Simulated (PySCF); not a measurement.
PySCF job for Na3, SMILES [Na][Na][Na] (connectivity only; charge and spin as stated), neutral, multiplicity 2, C-PCM-B3LYP/def2-TZVPD. Coordinates come from a B3LYP-D3(BJ)/def2-TZVP optimisation.

```python
import numpy as np
from pyscf import gto, scf, dft
from pyscf.solvent import pcm

mol = gto.M(
    atom='''
    Na    0.00000000   -2.23410450    0.77172406
    Na    0.00000000    2.23410449    0.77172406
    Na    0.00000000    0.00000000   -1.54344812
    ''',
    basis='def2-TZVPD',
    charge=0,
    spin=1,
    max_memory=1600,
    verbose=3,
)
mf = dft.UKS(mol, xc='b3lyp').density_fit(auxbasis='def2-universal-jkfit')
mf.grids.level = 3
mf.conv_tol = 1e-9
mf.max_cycle = 100
mf.kernel()
fine, coarse = mf.grids, dft.Grids(mol).set(level=1).build(with_non0tab=True)
for _ in range(3):  # follow internal instabilities
    mf.grids = coarse
    mo, _, stable, _ = mf.stability(return_status=True, nroots=4)
    mf.grids = fine
    if stable:
        break
    mf.kernel(mf.make_rdm1(mo, mf.mo_occ))
res = {}
for name, eps in {'water': 78.355, 'acetone': 20.493, '1-octanol': 9.8629}.items():
    s = mf.PCM()
    s.with_solvent.method, s.with_solvent.eps, s.with_solvent.lebedev_order = 'C-PCM', eps, 29
    s.kernel(mf.make_rdm1())
    res[name] = (s.e_tot, eps, s.dip_moment(), s.mo_energy, s.converged)
    print(f'{name}: electrostatic solvation free energy {(s.e_tot - mf.e_tot) * 627.509474:.3f} kcal/mol')
```

Program output:

```

WARN: HOMO -0.0983360220075546 >= LUMO -0.098336022007552

converged SCF energy = -486.910063029196  <S^2> = 0.76707777  2S+1 = 2.0170055
<class 'pyscf.df.df_jk.DFUKS'> wavefunction is stable in the internal stability analysis

WARN: PCM is an experimental feature. It is still in testing.
Features and APIs may be changed in the future.

converged SCF energy = -486.91243979789  <S^2> = 0.7659592  2S+1 = 2.015896
Dipole moment(X, Y, Z, Debye): -0.00000,  0.00000,  0.87476
water: electrostatic solvation free energy -1.491 kcal/mol

WARN: PCM is an experimental feature. It is still in testing.
Features and APIs may be changed in the future.

converged SCF energy = -486.912324162928  <S^2> = 0.76596249  2S+1 = 2.0158993
Dipole moment(X, Y, Z, Debye):  0.00000,  0.00000,  0.80233
acetone: electrostatic solvation free energy -1.419 kcal/mol

WARN: PCM is an experimental feature. It is still in testing.
Features and APIs may be changed in the future.

converged SCF energy = -486.912161035393  <S^2> = 0.76597526  2S+1 = 2.015912
Dipole moment(X, Y, Z, Debye):  0.00000,  0.00000,  0.70880
1-octanol: electrostatic solvation free energy -1.317 kcal/mol
```

Self-consistency was reached.
